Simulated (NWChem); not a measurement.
System: C$_{4}$H$_{5}$FO; SMILES C=C[C@H](F)C=O

```xyz
11

C     -0.8663     2.0137    -0.2774
C     -0.8430     0.8087     0.2874
C      0.3920    -0.0312     0.3998
F      1.4821     0.5921    -0.1449
C      0.1901    -1.3621    -0.3124
O     -0.6113    -2.1803     0.0374
H      0.0445     2.4632    -0.6808
H     -1.7942     2.5862    -0.3441
H     -1.7461     0.3402     0.6929
H      0.6027    -0.2535     1.4641
H      0.8572    -1.4948    -1.2039
```
Atoms are numbered in this order, from 1.

Computed with NWChem. The geometry was optimised at PBE0/def2-SVP. GIAO values for the isolated, static molecule; σ is the absolute isotropic shielding, δ = σ(reference) − σ with the isolated reference molecule computed at the same levels (13C: tetramethylsilane, 19F: trichlorofluoromethane, 1H: tetramethylsilane, 17O: water).

For level PBE0/pcSseg-1:

| Quantity | Value |
|---|---|
| δ F4 (ppm) | -234.6 |
| δ H11 (ppm) | 9.86 |

Problem. How do the values read with level BHandHLYP/pcSseg-1 instead?

Solution. 
| Property | Result |
|---|---|
| δ F4 (ppm) | -218.3 |
| δ H11 (ppm) | 9.59 |
